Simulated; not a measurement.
## Unnamed-code run on Cs2RbYCl6 (Fm-3m, 10 atoms in the cell): self-consistent single point

Method of the run: PBE0, default PAW files made with PBE (plane waves; the unnamed code).

The input file:

Input for the unnamed code:
```yaml
crystal:
  lattice:
    - [0.000000, 5.787125, 5.787125]
    - [5.787125, 0.000000, 5.787125]
    - [5.787125, 5.787125, 0.000000]
  atoms:
    - { symbol: Cs, position: [0.750000, 0.750000, 0.750000] }
    - { symbol: Cs, position: [0.250000, 0.250000, 0.250000] }
    - { symbol: Rb, position: [0.500000, 0.500000, 0.500000] }
    - { symbol: Y, position: [0.000000, 0.000000, 0.000000] }
    - { symbol: Cl, position: [0.771460, 0.228540, 0.228540] }
    - { symbol: Cl, position: [0.228540, 0.771460, 0.771460] }
    - { symbol: Cl, position: [0.228540, 0.771460, 0.228540] }
    - { symbol: Cl, position: [0.771460, 0.228540, 0.771460] }
    - { symbol: Cl, position: [0.228540, 0.228540, 0.771460] }
    - { symbol: Cl, position: [0.771460, 0.771460, 0.228540] }
basis:
  ecutwfc: 30.9 Ry
kpoints:
  mp_grid: { grid: [3, 3, 3] }
hamiltonian:
  xc: pbe0
  pseudopotentials: { kind: paw }
scf:
  occupations: { method: gaussian, width: 0.0007 Ry }
output:
  forces: true
  eigenvalues: true
  stress: true
```

Log, with long lists cut:

```
WARN output.stress: scf.convergence.dr2_threshold = 1e-7 eV (the SCF's general default) is looser than the 1e-9 eV advised for a printed stress (1e-10 eV for …
WARN output.stress: scf.exx.energy_threshold = 1e-6 eV is looser than the 1e-7 eV advised for a stress under a hybrid functional (1e-8 eV for each atom of the …
WARN dft: RAYON_NUM_THREADS=1 ignored (pool sized by the plan → 1); use --threads N
Pseudopotentials: kind: paw
Pseudopotential: Cs, paw, valence charge 9
Pseudopotential: Rb, paw, valence charge 9
Pseudopotential: Y, paw, valence charge 11
Pseudopotential: Cl, paw, valence charge 7
Crystal: 10 atoms, lattice volume = 387.631 Å³
Basis set: ecut = 420.4159175005146 eV, 7631 PW (Γ), exchange–correlation on 120×120×120 points (8 copies of the dense FFT grid, shifted against one another)
Bands: 50, of which v1, the nominal top of the filled ones, is band 40 counted from 1 (39 counted from 0)
Symmetry: 48 space group operations
Space group: Fm-3m (ITA 225), of the structure as read, at distance tolerance 7.3e-5 Å
k-points: 4 of 27
PAW frozen core: Cs, regenerated for the run's functional, and the local potential with it
PAW frozen core: Rb, regenerated for the run's functional, and the local potential with it
PAW frozen core: Y, regenerated for the run's functional, and the local potential with it
PAW frozen core: Cl, regenerated for the run's functional, and the local potential with it
Initial density: superposition of atomic densities (neutral atoms: chi_scale 0, normalization atom), corrected by the library's trained network
Initial wavefunctions: pseudopotential atomic-orbital guess
Eigensolver: davidson
Functional: x = pbe(κ = 0.804, μ = 0.2195149727645171), c = pbe(β = 0.06672455060314922), warm-up for x = 0.75 pbe(κ = 0.804, μ = 0.2195149727645171) + 0.25 exact, c = pbe(β = 0.06672455060314922)
   [... inner SCF lines left out ...]
SCF 1 stopped early in 3 iterations: F = -24956.188195 eV  dr2 = 5.23e-5
Functional: x = 0.75 pbe(κ = 0.804, μ = 0.2195149727645171) + 0.25 exact, c = pbe(β = 0.06672455060314922)
Exchange kernel: α = 0.2500, full range, Wigner–Seitz truncation, v(0) = 16586.9691 eV·Å³, q-mesh 3×3×3, nearest image of the exchange supercell L = 24.55 Å, …
SCF 2 stopped early in 6 iterations: F = -24974.730086 eV  dr2 = 2.27e-6
hybrid outer 1: dexx = +2.114e-2 eV, tail = 2.93e-5 eV
Exchange kernel: α = 0.2500, full range, Wigner–Seitz truncation, v(0) = 16586.9691 eV·Å³, q-mesh 3×3×3, nearest image of the exchange supercell L = 24.55 Å, …
SCF 3 converged in 4 iterations: F = -24974.730199 eV  dr2 = 6.28e-10
hybrid outer 2: dexx = +7.055e-7 eV, tail = 1.42e-8 eV, Δε = 3.14e-3 eV (about 6.89e-5 eV left of the loop's levels), ΔF = 9.45e-5 eV/Å (tail 1.65e-4)
solve of the band table under the exchange operator …
hybrid SCF converged: 2 outer / 10 inner (+3 warm-up), last move |dexx| = 7.05e-7 eV, tail = 1.42e-8 eV
Stability not checked (fock_operator)
Free energy (F): -24974.730200 eV
Frozen-core exchange: fock
Harris-Foulkes:  -24974.730200 eV  (|F-HF|=1.38e-10)
Internal energy: -24974.730200 eV  (E = F + TS)
E sigma→0 (E₀):  -24974.730200 eV
Fermi energy:    3.038203 eV
--- Per-component energies (eV) ---
  E_band       = -706.661051
  E_kinetic    = 1747.636995
  E_local      = -4003.463910  (includes V_loc(G=0)·N_el)
  E_nonlocal   = 451.472710
  E_hartree    = 1341.902686
  E_xc         = -1000.508976
  E_vxc        = -1022.375396  (∫ρ·V_xc dr)
  E_exx        = -204.661707  (= α·E_x^exact, valence–valence)
  E_paw        = -19643.558375  (= ΣΔE_a)
  E_vpaw       = -154.413782  (= ΣTr[D̂ρ^β])
  E_aug_tail   = 0.000537  (compensation charges beyond the density's cutoff)
  E_ewald      = -3661.882127
  E_core_change = -1.668034  (= ΣΔE_core)
  E_smearing   = -0.000000  (= −TS)
  E_closure    = 0.000001  (closes the sum)
  Σ components = -24974.730200   (vs F -24974.730200, Δ=0.00e0)
--- Forces (eV/Å), atoms counted from 1 ---
  atom   1  Cs    -0.00000000    -0.00000000    -0.00000000
  atom   2  Cs    -0.00000000     0.00000000    -0.00000000
  atom   3  Rb     0.00000000    -0.00000000    -0.00000000
  atom   4  Y      0.00000000    -0.00000000    -0.00000000
  atom   5  Cl    -0.11921559    -0.00000000     0.00000000
  atom   6  Cl     0.11921559     0.00000000    -0.00000000
  atom   7  Cl     0.00000000    -0.11921559     0.00000000
  atom   8  Cl    -0.00000000     0.11921559    -0.00000000
  atom   9  Cl    -0.00000000    -0.00000000    -0.11921559
  atom  10  Cl     0.00000000     0.00000000     0.11921559
  max |Σ_I F_I| component: 2.78e-17 eV/Å
--- Stress (GPa, compression-positive) ---
       -0.441143      -0.000000      -0.000000
       -0.000000      -0.441143       0.000000
       -0.000000       0.000000      -0.441143
  P = ⅓ Tr σ = -0.4411 GPa (-4.411 kbar)
  The stress holds the Pulay correction. Without it, at fixed plane waves, as pw.x and ABINIT print it: P = -0.4424 GPa
--- Band table (eV) ---
  k-point 0: bands = ["-43.3997", "-25.8818", "-22.1072", "-22.1072", "-22.1072", "-21.0911", "-21.0875", "-14.2646", "-14.0181", "-14.0181", "-13.9363", "-13.9363", "-13.9363", "-8.8549", "-8.8549", "-8.8549", "-6.9194", "-6.9194", "-6.9194", [...]
  k-point 1: bands = ["-43.3997", "-25.8818", "-22.1072", "-22.1072", "-22.1072", "-21.0900", "-21.0883", "-14.2684", "-14.0472", "-14.0472", "-13.9355", "-13.9065", "-13.9065", "-8.8670", "-8.8587", "-8.8587", "-6.9012", "-6.9012", "-6.8812", [...]
  k-point 2: bands = ["-43.3997", "-25.8818", "-22.1072", "-22.1072", "-22.1072", "-21.0900", "-21.0883", "-14.2532", "-14.0531", "-14.0169", "-13.9390", "-13.9390", "-13.9164", "-8.8603", "-8.8536", "-8.8536", "-6.8989", "-6.8989", "-6.8722", [...]
  k-point 3: bands = ["-43.3997", "-25.8818", "-22.1073", "-22.1072", "-22.1072", "-21.0891", "-21.0891", "-14.2549", "-14.0470", "-14.0433", "-13.9389", "-13.9265", "-13.9074", "-8.8636", "-8.8580", "-8.8525", "-6.8875", "-6.8833", "-6.8786", [...]
```

The run converged, with 13 iterations in all over 3 SCF loops.

The starting cell comes from a database of computed structures (which also holds hypothetical and non-ambient phases and stackings), without a prior relaxation at this level. The unnamed code's pressure includes its estimate of the finite-basis (Pulay) stress.

Cost on one core of a shared machine: roughly 5 min.
